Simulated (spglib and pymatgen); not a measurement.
Space group R3c, hexagonal axes (No. 161); a = b = 8.715 Å, c = 21.962 Å, α = β = 90.00°, γ = 120.00°

```json
[
 {"atom": "Ti", "site": "6a", "symmetry": "3.", "x": "0.0000", "y": "0.0000", "z": "0.1398"},
 {"atom": "Ta", "site": "6a", "symmetry": "3.", "x": "0.0000", "y": "0.0000", "z": "0.3607"},
 {"atom": "P", "site": "18b", "symmetry": "1", "x": "0.3825", "y": "0.0531", "z": "0.0827"},
 {"atom": "O", "site": "18b", "symmetry": "1", "x": "0.1951", "y": "0.1702", "z": "0.3071"},
 {"atom": "O", "site": "18b", "symmetry": "1", "x": "0.1971", "y": "0.0289", "z": "0.0905"},
 {"atom": "O", "site": "18b", "symmetry": "1", "x": "0.0311", "y": "0.1995", "z": "0.4108"},
 {"atom": "O", "site": "18b", "symmetry": "1", "x": "0.1714", "y": "0.1937", "z": "0.1928"}
]
```

### Question
Which lines does a powder of this crystal give with Ag Kα radiation (λ = 0.560885 Å)?

### Answer
Simulated powder pattern, Ag Kα, λ = 0.560885 Å (kinematic, ideal powder, no thermal factors, no anomalous dispersion; the 30 strongest lines at most, above 1 %, up to 2θ = 30°):

```json
[
 {"2θ (°)": "5.17", "d (Å)": "6.220", "I/Imax (%)": "95", "hkl": "(0 1 -1 2)"},
 {"2θ (°)": "7.24", "d (Å)": "4.440", "I/Imax (%)": "100", "hkl": "(1 0 -1 4)"},
 {"2θ (°)": "7.38", "d (Å)": "4.357", "I/Imax (%)": "71", "hkl": "(1 1 -2 0)"},
 {"2θ (°)": "8.59", "d (Å)": "3.744", "I/Imax (%)": "46", "hkl": "(1 1 -2 3)"},
 {"2θ (°)": "9.01", "d (Å)": "3.569", "I/Imax (%)": "20", "hkl": "(2 0 -2 2)"},
 {"2θ (°)": "10.35", "d (Å)": "3.110", "I/Imax (%)": "63", "hkl": "(0 2 -2 4)"},
 {"2θ (°)": "11.49", "d (Å)": "2.803", "I/Imax (%)": "50", "hkl": "(1 1 -2 6)"},
 {"2θ (°)": "11.66", "d (Å)": "2.761", "I/Imax (%)": "22", "hkl": "(1 2 -3 2)"},
 {"2θ (°)": "12.48", "d (Å)": "2.580", "I/Imax (%)": "12", "hkl": "(0 1 -1 8)"},
 {"2θ (°)": "12.72", "d (Å)": "2.531", "I/Imax (%)": "37", "hkl": "(2 1 -3 4)"},
 {"2θ (°)": "12.80", "d (Å)": "2.516", "I/Imax (%)": "26", "hkl": "(3 0 -3 0)"},
 {"2θ (°)": "14.51", "d (Å)": "2.220", "I/Imax (%)": "10", "hkl": "(2 0 -2 8)"},
 {"2θ (°)": "15.55", "d (Å)": "2.073", "I/Imax (%)": "12", "hkl": "(0 3 -3 6)+(3 0 -3 6)"},
 {"2θ (°)": "15.68", "d (Å)": "2.056", "I/Imax (%)": "12", "hkl": "(3 1 -4 2)"},
 {"2θ (°)": "16.30", "d (Å)": "1.978", "I/Imax (%)": "28", "hkl": "(1 2 -3 8)"},
 {"2θ (°)": "16.49", "d (Å)": "1.956", "I/Imax (%)": "23", "hkl": "(1 3 -4 4)"},
 {"2θ (°)": "16.99", "d (Å)": "1.898", "I/Imax (%)": "8.5", "hkl": "(0 2 -2 10)"},
 {"2θ (°)": "17.23", "d (Å)": "1.872", "I/Imax (%)": "19", "hkl": "(2 2 -4 6)"},
 {"2θ (°)": "18.55", "d (Å)": "1.740", "I/Imax (%)": "22", "hkl": "(2 1 -3 10)"},
 {"2θ (°)": "19.13", "d (Å)": "1.687", "I/Imax (%)": "12", "hkl": "(1 1 -2 12)"},
 {"2θ (°)": "19.40", "d (Å)": "1.665", "I/Imax (%)": "17", "hkl": "(3 1 -4 8)"},
 {"2θ (°)": "19.56", "d (Å)": "1.651", "I/Imax (%)": "19", "hkl": "(3 2 -5 4)"},
 {"2θ (°)": "19.61", "d (Å)": "1.647", "I/Imax (%)": "24", "hkl": "(4 1 -5 0)"},
 {"2θ (°)": "20.78", "d (Å)": "1.555", "I/Imax (%)": "8.8", "hkl": "(0 4 -4 8)"},
 {"2θ (°)": "21.33", "d (Å)": "1.515", "I/Imax (%)": "16", "hkl": "(1 3 -4 10)"},
 {"2θ (°)": "21.52", "d (Å)": "1.502", "I/Imax (%)": "14", "hkl": "(1 4 -5 6)+(4 1 -5 6)"},
 {"2θ (°)": "22.33", "d (Å)": "1.449", "I/Imax (%)": "8.3", "hkl": "(2 0 -2 14)"},
 {"2θ (°)": "23.44", "d (Å)": "1.380", "I/Imax (%)": "8.9", "hkl": "(2 4 -6 4)"},
 {"2θ (°)": "23.54", "d (Å)": "1.375", "I/Imax (%)": "9.5", "hkl": "(1 2 -3 14)"},
 {"2θ (°)": "24.61", "d (Å)": "1.316", "I/Imax (%)": "14", "hkl": "(5 1 -6 4)"}
]
```

The structure is the DFT-relaxed one (GGA, GGA+U or r2SCAN) of Materials Project entry mp-1043735. By spglib and pymatgen, symprec 0.01 Å.
